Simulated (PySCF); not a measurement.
Gas-phase reaction: Ti(OH)4 + 4 Cl2 + TiO2 → 2 TiCl4.H2O + 4 O

Computed with PySCF and rigid-rotor harmonic-oscillator thermochemistry at 1 bar. † marks an energy on the PBE0/def2-TZVP geometry and frequencies; other levels use their own. MP2 and CCSD(T) freeze the core. 6-31G* has spherical d functions here. Open shells (unrestricted): O (multiplicity 3); the rest are closed-shell singlets. Spin-orbit splitting is ignored; it lowers the true energy and changes the entropy of O. B3LYP is the form with VWN-RPA correlation. Adducts (TiCl4.H2O) have no counterpoise correction, and HF, PBE, BLYP, B3LYP and PBE0 lack dispersion. Ti(OH)4, TiCl4.H2O: computed as isolated molecules; such fragments, hydroxides, amides, oligomers or adducts are transient or little studied in the gas. MP2 isn't extrapolated to the basis-set limit. CCSD(T) isn't extrapolated to the basis-set limit. Warning, large T1 diagnostic: Ti(OH)4, TiCl4.H2O, TiO2 (CCSD(T)/def2-SVP†).

| level | ΔH°(298 K), kJ |
|---|---|
| B3LYP/6-31G* | 446 |
| BLYP/def2-TZVP† | 666 |
| CCSD(T)/def2-SVP† | 234 |
| HF/def2-TZVP† | (withheld) |
| M06-2X/def2-TZVP† | 442 |
| MP2/def2-SVP† | 361 |
| MP2/def2-TZVPP† | (withheld) |
| PBE/def2-TZVP† | 689 |
| PBE0/def2-QZVP† | 488 |
| r2SCAN/def2-TZVP† | (withheld) |
| LDA/def2-TZVP† | (withheld) |

**Question.** Fill in the missing entries.

**Answer.** 
- HF/def2-TZVP†, ΔH°(298 K), kJ: -482
- MP2/def2-TZVPP†, ΔH°(298 K), kJ: 548
- r2SCAN/def2-TZVP†, ΔH°(298 K), kJ: 452
- LDA/def2-TZVP†, ΔH°(298 K), kJ: 930
